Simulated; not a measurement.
Species: Si₂H, net charge 0, doublet state. It need not be the lowest isomer of its formula. 
Coordinates optimised at B3LYP-D3(BJ)/def2-TZVP:
```
Si
H 1 1.4900
Si 1 2.1360 2 180.00
```
Charge 0, spin multiplicity 2.

Basis-set convergence of Hartree-Fock and MP2 correlation energies (hartree) with the program. Valence correlation only, unless marked. Open shells are spin-unrestricted. Spin-orbit coupling is left out. No relativistic terms.

The UHF reference is spin-contaminated (<S^2> 0.34 over the pure value in the largest basis). The T1 diagnostic of CCSD in the largest basis is 0.076, which is high, so the coupled-cluster rows are less sure than usual.

```tsv
basis	functions	E(HF)	E(corr, MP2)
def2-SVP	41	-578.13095	-0.14769
def2-TZVPP	98	-578.33128	-0.18437
def2-QZVPP	170	-578.34768	-0.19778
```

Extrapolating the two largest sets (X = 3 and 4) as X^-3: E(corr) = (64·(-0.19778) - 27·(-0.18437))/37 = -0.2076 Eh, an estimate of the basis-set limit. The largest set recovers 95.3 % of it, the smallest 71.2 %.
